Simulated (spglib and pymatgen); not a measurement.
The cell below is in an arbitrary setting: basis, origin, orientation and order of atoms are not standard.

```xyz
16
Lattice="3.1670 0.2951 -15.9333 1.8007 6.5800 -3.0095 3.5635 -1.7222 1.2142" Properties=species:S:1:pos:R:3 pbc="T T T"
Cu     6.2604     4.0139    -9.9360
Cu     3.2383     3.4226    -1.9056
Dy     4.5234     3.3705   -12.8083
Dy     4.5788     6.0832   -16.1808
Dy     4.0147     5.7103    -7.9968
Dy     1.9205     3.4483    -5.0590
Rb     4.3007     0.8855    -8.6218
Rb     3.3973    -0.0291    -0.2103
Se     2.7252     1.4100    -3.2542
Se     2.1210     5.3443    -2.9583
Se     5.5070     3.4770   -15.5438
Se     7.1587     4.2545   -12.2311
Se     3.8142     3.8143   -10.0976
Se     4.7494     3.7182    -5.9208
Se     5.4325     0.5758   -12.3827
Se     4.9728    -0.5535    -5.5779
```

Task: Find the space group, the conventional cell and the occupied Wyckoff positions.

Result: Orthorhombic, point group mmm, Pearson symbol oS32; the primitive cell holds 16 atoms. Sites, in one of the equivalent choices of origin:

Space group Cmcm (No. 63); a = 4.1399 Å, b = 14.3264 Å, c = 14.4358 Å, α = β = γ = 90.00°

```
atom  site  symmetry       x       y       z
----  ----  --------  ------  ------  ------
Rb      4c       m2m  0.0000  0.1103  0.2500
Dy      8f       m..  0.0000  0.3660  0.0638
Cu      4c       m2m  0.0000  0.1632  0.7500
Se      4c       m2m  0.0000  0.4295  0.2500
Se      8f       m..  0.0000  0.7383  0.1090
Se      4a     2/m..  0.0000  0.0000  0.0000
```

Coordinates from mp-16118 of the Materials Project (computed, not measured). Worked out with spglib and pymatgen to 0.01 Å.
